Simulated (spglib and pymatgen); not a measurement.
```cif
data_Cu2Eu2Ga6
_chemical_formula_sum 'Eu2 Ga6 Cu2'
_space_group_name_H-M_alt 'I-4m2'
_space_group_IT_number 119
_space_group_name_Hall 'I -4 -2'
_cell_length_a 4.20052
_cell_length_b 4.20052
_cell_length_c 10.63188
_cell_angle_alpha 90.000
_cell_angle_beta 90.000
_cell_angle_gamma 90.000
loop_
_atom_site_label
_atom_site_type_symbol
_atom_site_symmetry_multiplicity
_atom_site_Wyckoff_symbol
_atom_site_fract_x
_atom_site_fract_y
_atom_site_fract_z
_atom_site_occupancy
Eu1 Eu 2 a 0.00000 0.00000 0.00000 1
Ga1 Ga 4 e 0.00000 0.00000 0.38170 1
Ga2 Ga 2 c 0.00000 0.50000 0.25000 1
Cu1 Cu 2 d 0.50000 0.00000 0.25000 1
```

### Question
Do the factor-group analysis of the Γ-point phonons.

### Answer
Point group -42m, 5 atoms in the primitive cell, 15 modes. Γ = A1 + 4B2 + 5E. Acoustic: B2 + E. IR active: 3B2 + 4E. Raman active: A1 + 3B2 + 4E. Silent: none. (Labels as in phonopy's character tables, standard setting.)

The structure is the DFT-relaxed one (GGA, GGA+U or r2SCAN) of Materials Project entry mp-1225152. Worked out with spglib and pymatgen to 0.01 Å.
